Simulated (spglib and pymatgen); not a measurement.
The cell below is in an arbitrary setting: basis, origin, orientation and order of atoms are not standard.

```xyz
4
Lattice="-3.3233 -3.3233 3.3233 0.0000 0.0000 3.3233 -3.3233 3.3233 3.3233" Properties=species:S:1:pos:R:3 pbc="T T T"
Zn    -1.1748     0.0038     4.3930
Zn    -4.4981     0.0038     7.7163
Zr    -2.8365     1.6655     6.0547
Zr    -2.8365    -1.6578     6.0547
```

What is the symmetry of this crystal? Give space group, standard cell and sites.

Cubic, point group m-3m, Pearson symbol cP2, CsCl type structure; the primitive cell holds 2 atoms. Sites, in one of the equivalent choices of origin:

Space group Pm-3m (No. 221); a = b = c = 3.3233 Å, α = β = γ = 90.00°

| atom | site | symmetry | x | y | z |
|---|---|---|---|---|---|
| Zr | 1b | m-3m | 0.5000 | 0.5000 | 0.5000 |
| Zn | 1a | m-3m | 0.0000 | 0.0000 | 0.0000 |

Structure: Materials Project mp-570276, relaxed with DFT. By spglib and pymatgen, symprec 0.01 Å.
